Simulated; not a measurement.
Job for the program: U-r2SCAN/cc-pV(T+d)Z on AlF, a point of a bond scan (R = 1.504 Å). Files ending in .json are basis or fitting sets from the Basis Set Exchange.

Input for the program:
```yaml
crystal:
  periodic: [false, false, false]
  atoms:
    - {symbol: Al, position_ang: [-0.00000000, -0.00000000, -0.68383978]}
    - {symbol: F, position_ang: [0.00000000, 0.00000000, 0.82060773]}
basis:
  gaussian:
    orbitals: cc-pV_T+d_Z.json
hamiltonian:
  xc: {name: r2SCAN}
magnetization: {spin_polarized: true, initial_magnetization: 0}
```

The head of its log:

```
WARN dft: RAYON_NUM_THREADS=1 ignored (pool sized by the plan → 1); use --threads N
Functional definition: r2SCAN
integrals: 0.01 GiB planned
432 factors; their error is unknown
mean field: 0.17 GiB planned
mean field evaluation 1: about -9311.7722 eV, gradient 3.0e1 eV
mean field evaluation 2: about -9297.9358 eV, gradient 7.3e1 eV
```

Task: What total energy does the run end on?

Result: -342.2924 hartree.
